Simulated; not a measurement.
**N on Na(110): change of the work function**

How does N on the top site change the work function of Na(110) as the layer fills?

Method: plane-wave DFT, PBE-D3(BJ), built-in PAW, in the first sound run; inputs show where later runs differ.

### Step 1. Starting point

The cell holds 4 atoms: 4 Na. Its edges and angles: a = 3.663 Å, b = 3.663 Å, c = 26.973 Å, α = 90.0°, β = 90.0°, γ = 70.5°. Vacuum lies along c.

### Step 2. The clean slab

The bare slab comes first, as the zero from which every change is counted. The two lowest layers are held at bulk places and the upper ones relax. The dipole correction removes the false field that a one-sided slab makes across the periodic vacuum, so each face gets a flat vacuum level of its own.

input.yaml

```yaml
crystal:
  lattice:
    - [2.9910616844, -2.115, 0.0]
    - [2.9910616844, 2.115, 0.0]
    - [0.0, 0.0, 26.9731850533]
  atoms:
    - { symbol: Na, position: [0.0, 0.0, 0.3336647112] }
    - { symbol: Na, position: [0.5, 0.5, 0.4445549037] }
    - { symbol: Na, position: [0.0, 0.0, 0.5554450963] }
    - { symbol: Na, position: [0.5, 0.5, 0.6663352888] }
kpoints:
  mp_grid: { grid: [9, 9, 1] }
hamiltonian:
  xc: pbe
  dispersion: d3bj
scf:
  occupations: { method: fermi_dirac, width: 0.1 }
  convergence: { dr2_threshold: 1.0e-08 }
efield:
  axis: 3
  dipole_correction: true
  ramp_position: 0.97
  ramp_width: 0.06
relax:
  f_tol: 0.02
  max_steps: 60
  constraints: [{ sites: [0, 1] }]
output:
  write_potential: true
  write_density: true
  volumetric_format: npy
```

On the command line:

```bash
dft run input.yaml --threads 4 --pin off --max-ram 12288MiB --backend cpu --events-out ev --progress --plain --runs-dir out
```

Numbers of over 12 decimals in the logs are rounded to 6 here.

The program printed:

```text
Engine: dft, aarch64-unknown-linux-gnu
Pseudopotentials: kind: paw
Pseudopotential: Na, paw, valence charge 9, recommended cutoff 420 eV (normal), Na.paw
Functional definition: PBE
  parameter kappa = 0.804
  parameter beta = 0.066725
  exchange = pbe_x(kappa = kappa, mu = beta*pi^2/3)
  correlation = pbe_c(beta = beta)
Crystal: 4 atoms, lattice volume = 341.270 Å³
Basis set: ecut = 420 eV, 6633 PW (Γ), exchange–correlation on 50×50×384 points (8 copies of the dense FFT grid, shifted against one another)
Bands: 22, of which v1, the nominal top of the filled ones, is band 18 counted from 1 (17 counted from 0)
Symmetry: 4 space group operations
k-points: 25 of 81
Non-local potential: Na, projectors of the file, l = 0: 3, l = 1: 2, l = 2: 1
PAW form: soft (Blöchl's): semilocal exchange-correlation on the pseudo side does not see the compensation charge
PAW one-centre angular grid: Na, 110 points (default); XC on 64 Gauss nodes
Initial density: superposition of atomic densities (neutral atoms: chi_scale 0, normalization atom), corrected by the library's trained network
Initial wavefunctions: pseudopotential atomic-orbital guess
Functional: x = pbe(κ = 0.804, μ = 0.219515), c = pbe(β = 0.066725)
SCF iter   1: F=—  HF=-5945.873553 eV  |F-HF|=—  |Δ(HF+E_count)|=         —  Δρ=1.44e-3  dr2=2.26e-1  ethr=1.77e-3  p=-0.000 e·Å  D=-5.88e-14 V/Å  ΔV_dip=0.00 eV  dr2_dipole=1.30e-12  V_vac-E_F(+/−)=2.97/2.97 eV  ⟨swp⟩=7.3  Hψ=2695  notcnv=0
efield: sawtooth ramp at fractional position 0.9700 (set: `efield.ramp_position`, or a place that a band, a saddle search or an elastic batch's reference lends), width 0.0600; the density the first Hamiltonian is built on has a dipole p = -0.000 e·Å; the dipole correction subtracts the counter field D = -5.88e-14 V/Å, which shifts the + side's vacuum level by +0.00 eV against the − side's; the planar-averaged density in the ramp window peaks in size at 1.3e-5 e/Å³
preconditioner: auto → LDOS  [metal: Δε(μ)=0.109 eV  Ē_g=2.846 eV  σ=0.100 eV  W_gap=0.26  n_scr=28 (ndim 8)  ℏωp=4.0 eV  f_vac=0.509  D(μ)=2.00/eV (n_scr^D=8)  β→1.0]
SCF iter   2: F=—  HF=-5945.849714 eV  |F-HF|=—  |Δ(HF+E_count)|=   2.38e-2  Δρ=4.68e-4  dr2=9.49e-4  ethr=6.29e-4  p=0.000 e·Å  D=9.44e-7 V/Å  ΔV_dip=-0.00 eV  dr2_dipole=4.30e-9  V_vac-E_F(+/−)=2.88/2.88 eV  ⟨swp⟩=1.7  Hψ=769  notcnv=0
SCF iter   3: F=—  HF=-5945.849965 eV  |F-HF|=—  |Δ(HF+E_count)|=   2.50e-4  Δρ=2.28e-4  dr2=3.32e-4  ethr=2.64e-6  p=0.000 e·Å  D=7.22e-7 V/Å  ΔV_dip=-0.00 eV  dr2_dipole=4.96e-9  V_vac-E_F(+/−)=2.89/2.89 eV  ⟨swp⟩=2.0  Hψ=1019  notcnv=0
SCF iter   4: F=—  HF=-5945.849905 eV  |F-HF|=—  |Δ(HF+E_count)|=   5.92e-5  Δρ=5.62e-5  dr2=7.84e-5  ethr=9.22e-7  p=0.000 e·Å  D=2.30e-7 V/Å  ΔV_dip=-0.00 eV  dr2_dipole=2.80e-10  V_vac-E_F(+/−)=2.89/2.89 eV  ⟨swp⟩=2.2  Hψ=947  notcnv=0
SCF iter   5: F=—  HF=-5945.849897 eV  |F-HF|=—  |Δ(HF+E_count)|=   8.40e-6  Δρ=1.14e-5  dr2=1.79e-6  ethr=2.18e-7  p=0.000 e·Å  D=5.34e-9 V/Å  ΔV_dip=-0.00 eV  dr2_dipole=8.46e-11  V_vac-E_F(+/−)=2.89/2.89 eV  ⟨swp⟩=1.6  Hψ=572  notcnv=0
SCF iter   6: F=—  HF=-5945.849948 eV  |F-HF|=—  |Δ(HF+E_count)|=   5.07e-5  Δρ=2.53e-6  dr2=7.19e-8  ethr=4.98e-9  p=0.000 e·Å  D=1.82e-7 V/Å  ΔV_dip=-0.00 eV  dr2_dipole=1.11e-11  V_vac-E_F(+/−)=2.89/2.89 eV  ⟨swp⟩=1.9  Hψ=622  notcnv=0
SCF iter   7: F=-5945.849948 eV  HF=-5945.849948 eV  |F-HF|=2.08e-9  |Δ(HF+E_count)|=   3.53e-8  Δρ=4.59e-7  dr2=5.06e-9  ethr=2.78e-11  p=0.000 e·Å  D=1.47e-8 V/Å  ΔV_dip=-0.00 eV  dr2_dipole=3.53e-13  V_vac-E_F(+/−)=2.89/2.89 eV  ⟨swp⟩=7.7  Hψ=3152  notcnv=0
SCF 1 converged in 7 iterations: F = -5945.849948 eV  dr2 = 5.06e-9
  greatest PAW one-centre occupation: 0.999 electrons in one spin orbital (limit 2), on the Na atom at site 3 (counted from 0), in its partial waves of l = 0
relax step   1: F+E_penalty+E_count = -5945.84994780 eV  Δ(F+E_penalty+E_count) = +0.000e0 eV  max|allowed force component| = 6.200e-2 eV/Å  Δτ_max = 0.0000 Å  (7 SCF iters, accepted)
Initial density: handed on by an earlier stage of this run
Initial wavefunctions: those handed on with the density
iter 1 solved again at ethr=1.86e-5 eV; its pass at ethr=3.10e-3 eV (dr2=6.71e-3 eV) is discarded
SCF iter   1: F=—  HF=-5945.853930 eV  |F-HF|=—  |Δ(HF+E_count)|=         —  Δρ=1.93e-4  dr2=2.57e-3  ethr=1.86e-5  p=-0.000 e·Å  D=-3.60e-6 V/Å  ΔV_dip=0.00 eV  dr2_dipole=5.84e-4  V_vac-E_F(+/−)=2.89/2.89 eV  ⟨swp⟩=1.7  Hψ=2093  notcnv=0
efield: sawtooth ramp at fractional position 0.9700 (set: `efield.ramp_position`, or a place that a band, a saddle search or an elastic batch's reference lends), width 0.0600; the density the first Hamiltonian is built on has a dipole p = -0.000 e·Å; the dipole correction subtracts the counter field D = -3.60e-6 V/Å, which shifts the + side's vacuum level by +0.00 eV against the − side's; the planar-averaged density in the ramp window peaks in size at 1.2e-5 e/Å³
preconditioner: auto → LDOS  [metal: Δε(μ)=0.055 eV  Ē_g=2.815 eV  σ=0.100 eV  W_gap=0.14  n_scr=28 (ndim 8)  ℏωp=4.0 eV  f_vac=0.514  D(μ)=2.02/eV (n_scr^D=8)  β→1.0]
SCF iter   2: F=—  HF=-5945.853732 eV  |F-HF|=—  |Δ(HF+E_count)|=   1.98e-4  Δρ=4.77e-5  dr2=2.38e-5  ethr=7.14e-6  p=0.001 e·Å  D=5.28e-4 V/Å  ΔV_dip=-0.01 eV  dr2_dipole=3.38e-7  V_vac-E_F(+/−)=2.87/2.88 eV  ⟨swp⟩=1.3  Hψ=557  notcnv=0
SCF iter   3: F=—  HF=-5945.853753 eV  |F-HF|=—  |Δ(HF+E_count)|=   2.06e-5  Δρ=1.76e-5  dr2=3.83e-6  ethr=6.61e-8  p=0.001 e·Å  D=3.06e-4 V/Å  ΔV_dip=-0.01 eV  dr2_dipole=5.75e-8  V_vac-E_F(+/−)=2.88/2.88 eV  ⟨swp⟩=1.8  Hψ=625  notcnv=0
SCF iter   4: F=—  HF=-5945.853805 eV  |F-HF|=—  |Δ(HF+E_count)|=   5.20e-5  Δρ=1.13e-5  dr2=4.21e-7  ethr=1.06e-8  p=0.000 e·Å  D=2.34e-4 V/Å  ΔV_dip=-0.01 eV  dr2_dipole=6.34e-8  V_vac-E_F(+/−)=2.88/2.88 eV  ⟨swp⟩=2.0  Hψ=943  notcnv=0
SCF iter   5: F=—  HF=-5945.853805 eV  |F-HF|=—  |Δ(HF+E_count)|=   9.93e-8  Δρ=2.96e-6  dr2=8.09e-8  ethr=1.17e-9  p=0.000 e·Å  D=1.94e-4 V/Å  ΔV_dip=-0.01 eV  dr2_dipole=1.31e-8  V_vac-E_F(+/−)=2.88/2.88 eV  ⟨swp⟩=2.0  Hψ=979  notcnv=0
SCF iter   6: F=-5945.853805 eV  HF=-5945.853805 eV  |F-HF|=1.75e-10  |Δ(HF+E_count)|=   5.22e-9  Δρ=5.18e-7  dr2=4.86e-9  ethr=2.78e-11  p=0.000 e·Å  D=1.73e-4 V/Å  ΔV_dip=-0.00 eV  dr2_dipole=5.43e-11  V_vac-E_F(+/−)=2.88/2.88 eV  ⟨swp⟩=5.7  Hψ=3283  notcnv=0
SCF 2 converged in 6 iterations: F = -5945.853805 eV  dr2 = 4.86e-9
relax step   2: F+E_penalty+E_count = -5945.85380481 eV  Δ(F+E_penalty+E_count) = -3.857e-3 eV  max|allowed force component| = 5.142e-2 eV/Å  Δτ_max = 0.0693 Å  (6 SCF iters, accepted)
[...]
preconditioner: auto → LDOS  [metal: Δε(μ)=0.120 eV  Ē_g=2.847 eV  σ=0.100 eV  W_gap=0.29  n_scr=28 (ndim 8)  ℏωp=4.0 eV  f_vac=0.522  D(μ)=2.04/eV (n_scr^D=8)  β→1.0]
SCF iter   2: F=—  HF=-5945.859615 eV  |F-HF|=—  |Δ(HF+E_count)|=   1.08e-3  Δρ=1.68e-4  dr2=6.64e-4  ethr=4.96e-5  p=0.002 e·Å  D=1.24e-3 V/Å  ΔV_dip=-0.03 eV  dr2_dipole=2.82e-5  V_vac-E_F(+/−)=2.85/2.88 eV  ⟨swp⟩=1.0  Hψ=750  notcnv=0
SCF iter   3: F=—  HF=-5945.859596 eV  |F-HF|=—  |Δ(HF+E_count)|=   1.88e-5  Δρ=5.75e-5  dr2=4.24e-5  ethr=1.84e-6  p=0.002 e·Å  D=1.09e-3 V/Å  ΔV_dip=-0.03 eV  dr2_dipole=6.08e-10  V_vac-E_F(+/−)=2.85/2.88 eV  ⟨swp⟩=2.0  Hψ=606  notcnv=0
SCF iter   4: F=—  HF=-5945.859588 eV  |F-HF|=—  |Δ(HF+E_count)|=   7.76e-6  Δρ=2.61e-5  dr2=2.54e-6  ethr=1.18e-7  p=0.002 e·Å  D=9.37e-4 V/Å  ΔV_dip=-0.03 eV  dr2_dipole=4.95e-8  V_vac-E_F(+/−)=2.86/2.88 eV  ⟨swp⟩=2.0  Hψ=679  notcnv=0
SCF iter   5: F=—  HF=-5945.859644 eV  |F-HF|=—  |Δ(HF+E_count)|=   5.58e-5  Δρ=1.02e-5  dr2=4.60e-7  ethr=7.05e-9  p=0.002 e·Å  D=8.81e-4 V/Å  ΔV_dip=-0.02 eV  dr2_dipole=5.09e-9  V_vac-E_F(+/−)=2.86/2.88 eV  ⟨swp⟩=2.0  Hψ=930  notcnv=0
SCF iter   6: F=—  HF=-5945.859644 eV  |F-HF|=—  |Δ(HF+E_count)|=   3.59e-8  Δρ=2.75e-6  dr2=5.59e-8  ethr=1.28e-9  p=0.002 e·Å  D=8.43e-4 V/Å  ΔV_dip=-0.02 eV  dr2_dipole=1.69e-9  V_vac-E_F(+/−)=2.86/2.88 eV  ⟨swp⟩=2.0  Hψ=925  notcnv=0
SCF iter   7: F=-5945.859644 eV  HF=-5945.859644 eV  |F-HF|=8.40e-10  |Δ(HF+E_count)|=   1.01e-8  Δρ=4.82e-7  dr2=3.41e-9  ethr=2.78e-11  p=0.002 e·Å  D=8.13e-4 V/Å  ΔV_dip=-0.02 eV  dr2_dipole=1.64e-9  V_vac-E_F(+/−)=2.86/2.88 eV  ⟨swp⟩=7.6  Hψ=2967  notcnv=0
SCF 3 converged in 7 iterations: F = -5945.859644 eV  dr2 = 3.41e-9
relax step   3: F+E_penalty+E_count = -5945.85964404 eV  Δ(F+E_penalty+E_count) = -5.839e-3 eV  max|allowed force component| = 1.217e-2 eV/Å  Δτ_max = 0.1906 Å  (7 SCF iters, accepted)
SCF iter   1: F=—  HF=-5945.860037 eV  |F-HF|=—  |Δ(HF+E_count)|=         —  Δρ=2.25e-4  dr2=7.08e-3  ethr=8.24e-5  p=0.002 e·Å  D=8.13e-4 V/Å  ΔV_dip=-0.02 eV  dr2_dipole=3.54e-3  V_vac-E_F(+/−)=2.86/2.88 eV  ⟨swp⟩=4.0  Hψ=1390  notcnv=0
efield: sawtooth ramp at fractional position 0.9700 (set: `efield.ramp_position`, or a place that a band, a saddle search or an elastic batch's reference lends), width 0.0600; the density the first Hamiltonian is built on has a dipole p = 0.002 e·Å; the dipole correction subtracts the counter field D = 8.13e-4 V/Å, which shifts the + side's vacuum level by -0.02 eV against the − side's; the planar-averaged density in the ramp window peaks in size at 6.9e-6 e/Å³
preconditioner: auto → LDOS  [metal: Δε(μ)=0.108 eV  Ē_g=2.849 eV  σ=0.100 eV  W_gap=0.26  n_scr=28 (ndim 8)  ℏωp=4.0 eV  f_vac=0.524  D(μ)=2.03/eV (n_scr^D=8)  β→1.0]
SCF iter   2: F=—  HF=-5945.859966 eV  |F-HF|=—  |Δ(HF+E_count)|=   7.06e-5  Δρ=8.60e-5  dr2=1.26e-3  ethr=1.97e-5  p=0.003 e·Å  D=1.84e-3 V/Å  ΔV_dip=-0.05 eV  dr2_dipole=6.51e-4  V_vac-E_F(+/−)=2.84/2.89 eV  ⟨swp⟩=1.0  Hψ=750  notcnv=0
SCF iter   3: F=—  HF=-5945.859913 eV  |F-HF|=—  |Δ(HF+E_count)|=   5.31e-5  Δρ=3.04e-5  dr2=8.99e-5  ethr=3.50e-6  p=0.002 e·Å  D=1.23e-3 V/Å  ΔV_dip=-0.03 eV  dr2_dipole=4.38e-5  V_vac-E_F(+/−)=2.85/2.88 eV  ⟨swp⟩=1.0  Hψ=550  notcnv=0
SCF iter   4: F=—  HF=-5945.859925 eV  |F-HF|=—  |Δ(HF+E_count)|=   1.16e-5  Δρ=1.38e-5  dr2=1.30e-6  ethr=2.50e-7  p=0.002 e·Å  D=8.95e-4 V/Å  ΔV_dip=-0.02 eV  dr2_dipole=3.14e-7  V_vac-E_F(+/−)=2.86/2.88 eV  ⟨swp⟩=1.2  Hψ=554  notcnv=0
SCF iter   5: F=—  HF=-5945.859974 eV  |F-HF|=—  |Δ(HF+E_count)|=   4.91e-5  Δρ=6.47e-6  dr2=4.37e-7  ethr=3.62e-9  p=0.002 e·Å  D=8.64e-4 V/Å  ΔV_dip=-0.02 eV  dr2_dipole=1.04e-7  V_vac-E_F(+/−)=2.86/2.88 eV  ⟨swp⟩=2.0  Hψ=931  notcnv=0
SCF iter   6: F=—  HF=-5945.859974 eV  |F-HF|=—  |Δ(HF+E_count)|=   2.68e-8  Δρ=9.66e-7  dr2=1.14e-8  ethr=1.21e-9  p=0.002 e·Å  D=8.42e-4 V/Å  ΔV_dip=-0.02 eV  dr2_dipole=3.46e-10  V_vac-E_F(+/−)=2.86/2.88 eV  ⟨swp⟩=2.0  Hψ=887  notcnv=0
SCF iter   7: F=-5945.859974 eV  HF=-5945.859974 eV  |F-HF|=4.71e-9  |Δ(HF+E_count)|=   1.64e-9  Δρ=2.14e-7  dr2=2.96e-9  ethr=2.78e-11  p=0.002 e·Å  D=8.30e-4 V/Å  ΔV_dip=-0.02 eV  dr2_dipole=2.67e-9  V_vac-E_F(+/−)=2.86/2.88 eV  ⟨swp⟩=6.9  Hψ=2913  notcnv=0
SCF 4 converged in 7 iterations: F = -5945.859974 eV  dr2 = 2.96e-9
relax step   4: F+E_penalty+E_count = -5945.85997394 eV  Δ(F+E_penalty+E_count) = -3.299e-4 eV  max|allowed force component| = 1.034e-2 eV/Å  Δτ_max = 0.0615 Å  (7 SCF iters, accepted)
NSCF: frozen V_eff on 25 k-points
the band table was solved once a step of the walk had ended and its energy, with any forces and stress, was formed, with the checks that follow a solve (3031 applications of the Hamiltonian). They found nothing against the state; the energy, forces and stress were not computed again (output.eigenvalues in the input reference)
WARN: The output density's exchange-correlation potential varies sharply where the density is thin. Do not read a vacuum level from v_tot or v_xc, or from such a field of the output density. On a cell that repeats whose density bears no net charge and no dipole along the vacuum's axis use v_es (v_loc + v_h of the components); under efield.dipole_correction with no amplitude use v_es + v_field, which holds any externa [...]
SCF converged after 7 iterations
Free energy (F): -5945.859974 eV
Harris-Foulkes:  -5945.859974 eV  (|F-HF|=4.71e-9)
Internal energy: -5945.792224 eV  (E = F + TS)
E sigma→0 (E₀):  -5945.826099 eV
Entropy (-TS):   -0.067750 eV (-16.938 meV/atom)
Fermi energy:    -0.799689 eV
Dipole field:    D = 0.000777 V/Å  (p = 0.001466 e·Å, saw-weighted, corrected)
Work function:   Φ+ = 2.8577 eV   Φ− = 2.8786 eV
Levels:          The Fermi level and band energies are counted from a zero that moves with the ramp; work functions are not
--- Per-component energies (eV) ---
  E_band       = -1059.073324
  E_kinetic    = 480.389299
  E_local      = -19991.288358  (includes V_loc(G=0)·N_el)
  E_nonlocal   = 460.381953
  E_hartree    = 9173.863499
  E_xc         = -152.972375
  E_vxc        = -196.528491  (∫ρ·V_xc dr)
  E_paw        = -1052.679454  (= ΣΔE_a)
  E_vpaw       = -159.758852  (= ΣTr[D̂ρ^β])
  E_aug_tail   = -0.000124  (compensation charges beyond the density's cutoff)
  E_efield     = 0.000001  (sawtooth field / dipole correction)
  E_vefield    = 0.003424  (∫n·V_field dr)
  E_ewald      = 5137.008251
  E_disp       = -0.494916  (pairwise vdW)
  E_smearing   = -0.067750  (= −TS)
  E_closure    = 0.000000  (closes the sum)
  Σ components = -5945.859974   (vs F -5945.859974, Δ=0.00e0)
--- Forces (eV/Å), atoms counted from 1 ---
  atom   1  Na     0.00000000     0.00000000     0.06178265
  atom   2  Na     0.00000000     0.00000000    -0.06892542
  atom   3  Na     0.00000000     0.00000000     0.01034353
  atom   4  Na     0.00000000     0.00000000    -0.00319443
  max |Σ_I F_I| component: 6.32e-6 eV/Å
--- Band table (eV; the first three rows and the last of 25) ---
  k-point 0: bands = [... 14 lower, -25.7071, -25.6992, -3.9287, -3.3107, -2.3683, -1.1119, 0.0030, 1.3351]
  k-point 1: bands = [... 14 lower, -25.7082, -25.7006, -3.7685, -3.1518, -2.2112, -0.9575, 0.1502, 1.4873]
  k-point 2: bands = [... 14 lower, -25.7101, -25.7024, -3.2908, -2.6781, -1.7428, -0.4977, 0.5919, 1.9238]
  k-point 24: bands = [... 14 lower, -25.7186, -25.7089, 0.1191, 0.6115, 0.6820, 1.2173, 1.5564, 2.0563]
--- Relaxed structure (4 steps of the walk, 4 accepted, 0 SCFs on fresh bases) ---
  F+E_penalty+E_count = -5945.85997394 eV   max|allowed force component| = 1.034e-2 eV/Å
  atoms:
    - { symbol: Na, position: [0.0, 0.0, 0.3336647112] }
    - { symbol: Na, position: [0.500000, 0.500000, 0.4445549037] }
    - { symbol: Na, position: [0.0, 0.0, 0.549214] }
    - { symbol: Na, position: [0.500000, 0.500000, 0.654420] }
```

The job ended after 12 s (4 threads of Arm Neoverse V1, shared host; peak memory 0.59 GiB).

Relaxation path:

```
step  energy less that of the first step (eV)  largest force component (eV/Å)
   1                                   0.0000                          0.0620
   2                                  -0.0039                          0.0514
   3                                  -0.0097                          0.0122
   4                                  -0.0100                          0.0103
```

The run keeps the 4 symmetry operations that it works with, so distortions that break them were not tested.

The atoms that moved most (Å):

```
atom     dx     dy      dz  length
 Na4  0.000  0.000  -0.321   0.321
 Na3  0.000  0.000  -0.168   0.168
```

Final coordinates:

```cif
data_structure
_symmetry_space_group_name_H-M 'P 1'
_symmetry_Int_Tables_number 1
_cell_length_a 3.6633
_cell_length_b 3.6633
_cell_length_c 26.9732
_cell_angle_alpha 90.000
_cell_angle_beta 90.000
_cell_angle_gamma 70.529
_cell_volume 341.27
loop_
_atom_site_label
_atom_site_type_symbol
_atom_site_fract_x
_atom_site_fract_y
_atom_site_fract_z
_atom_site_occupancy
Na1 Na 0.00000 0.00000 0.33366 1
Na2 Na 0.50000 0.50000 0.44455 1
Na3 Na 0.00000 0.00000 0.54921 1
Na4 Na 0.50000 0.50000 0.65442 1
```

Numbers from this step:

```yaml
energy_at_zero_smearing: -5945.8261 eV
work_function_upper_face: 2.858 eV
work_function_lower_face: 2.879 eV
dipole_along_the_normal: 0.001466 e·Å
step_between_the_vacuum_levels: -0.02096 eV
```

Running mean over 2.991 Å of the planar mean; the ramp of the sawtooth is left out. The electron's electrostatic potential energy less the Fermi level by z:

z (Å), electron's electrostatic potential energy less the Fermi level (eV) and a bar from the least value:
```
      3.5       2.88 ##############################
      4.0       2.87 ##############################
      4.5       2.87 ##############################
      5.0       2.85 ##############################
      5.5       2.80 #############################
      6.0       2.70 #############################
      6.5       2.46 ###########################
      7.0       1.95 #######################
      7.5       0.74 ###############
      8.0      -0.45 ######
      8.5      -0.86 ###
      9.0      -0.96 ###
      9.5      -0.93 ###
     10.0      -0.89 ###
     10.5      -0.86 ###
     11.0      -0.85 ###
     11.5      -0.87 ###
     12.0      -0.90 ###
     12.5      -0.97 ###
     13.0      -1.17 #
     13.5      -1.33 
     14.0      -1.06 ##
     14.5      -0.94 ###
     15.0      -0.93 ###
     15.5      -0.99 ##
     16.0      -1.24 #
     16.5      -1.24 #
     17.0      -1.04 ##
     17.5      -1.00 ##
     18.0      -0.93 ###
     18.5      -0.63 #####
     19.0       0.30 ############
     19.5       1.65 #####################
     20.0       2.33 ##########################
     20.5       2.62 ############################
     21.0       2.76 #############################
     21.5       2.82 ##############################
     22.0       2.84 ##############################
     22.5       2.85 ##############################
     23.0       2.85 ##############################
     23.5       2.86 ##############################
```

The relaxation took 4 steps and lowered the energy by 0.010 eV; the largest force on the free atoms ends at 0.010 eV/Å.

The work function of the upper face is 2.86 eV.

[end of part 1 of 5]

[Logs are printed without paths, hosts, clocks, repeated set-up lines and the standing remarks that a program may print on its own settings, such as how far it seeks lower states.]

[Hosts, paths, dates, database ids (printed as entryN), source tags and the programs' standing remarks are cut or masked in the printed files.]

[Maps of the electrostatic potential energy from the program leave out the sawtooth potential of an applied field or a dipole correction, so their vacuum need not be flat; planar profiles and work functions include it.]
